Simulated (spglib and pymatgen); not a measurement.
Space group C2/m (No. 12); a = 27.4389 Å, b = 4.1861 Å, c = 12.2856 Å, α = γ = 90.00°, β = 92.28°

```csv
atom,site,symmetry,x,y,z
K,4i,m,0.0878,0.5000,0.0535
Bi,4i,m,0.0585,0.5000,0.3812
Bi,4i,m,0.2823,0.0000,0.1308
Bi,4i,m,0.0755,0.0000,0.7044
Bi,4i,m,0.1886,0.0000,0.4551
Se,4i,m,0.3596,0.5000,0.1176
Se,2c,2/m,0.5000,0.5000,0.5000
Se,4i,m,0.2095,0.5000,0.0883
Se,4i,m,0.3703,0.0000,0.4293
Se,4i,m,0.2556,0.0000,0.6408
Se,4i,m,0.4810,0.0000,0.2016
Se,4i,m,0.1098,0.0000,0.2745
```

### Question
Expand the sites to the full conventional cell.

### Answer
46 atoms, in fractional coordinates:

```csv
atom,x,y,z
K,0.0878,0.5000,0.0535
K,0.4122,0.0000,0.9465
K,0.5878,0.0000,0.0535
K,0.9122,0.5000,0.9465
Bi,0.0585,0.5000,0.3812
Bi,0.4415,0.0000,0.6188
Bi,0.5585,0.0000,0.3812
Bi,0.9415,0.5000,0.6188
Bi,0.2177,0.5000,0.8692
Bi,0.2823,0.0000,0.1308
Bi,0.7177,0.0000,0.8692
Bi,0.7823,0.5000,0.1308
Bi,0.0755,0.0000,0.7044
Bi,0.4245,0.5000,0.2956
Bi,0.5755,0.5000,0.7044
Bi,0.9245,0.0000,0.2956
Bi,0.1886,0.0000,0.4551
Bi,0.3114,0.5000,0.5449
Bi,0.6886,0.5000,0.4551
Bi,0.8114,0.0000,0.5449
Se,0.1404,0.0000,0.8824
Se,0.3596,0.5000,0.1176
Se,0.6404,0.5000,0.8824
Se,0.8596,0.0000,0.1176
Se,0.0000,0.0000,0.5000
Se,0.5000,0.5000,0.5000
Se,0.2095,0.5000,0.0883
Se,0.2905,0.0000,0.9117
Se,0.7095,0.0000,0.0883
Se,0.7905,0.5000,0.9117
Se,0.1297,0.5000,0.5707
Se,0.3703,0.0000,0.4293
Se,0.6297,0.0000,0.5707
Se,0.8703,0.5000,0.4293
Se,0.2444,0.5000,0.3592
Se,0.2556,0.0000,0.6408
Se,0.7444,0.0000,0.3592
Se,0.7556,0.5000,0.6408
Se,0.0190,0.5000,0.7984
Se,0.4810,0.0000,0.2016
Se,0.5190,0.0000,0.7984
Se,0.9810,0.5000,0.2016
Se,0.1098,0.0000,0.2745
Se,0.3902,0.5000,0.7255
Se,0.6098,0.5000,0.2745
Se,0.8902,0.0000,0.7255
```

Structure: Materials Project mp-28800, relaxed with DFT. (spglib and pymatgen; tolerance 0.01 Å.)
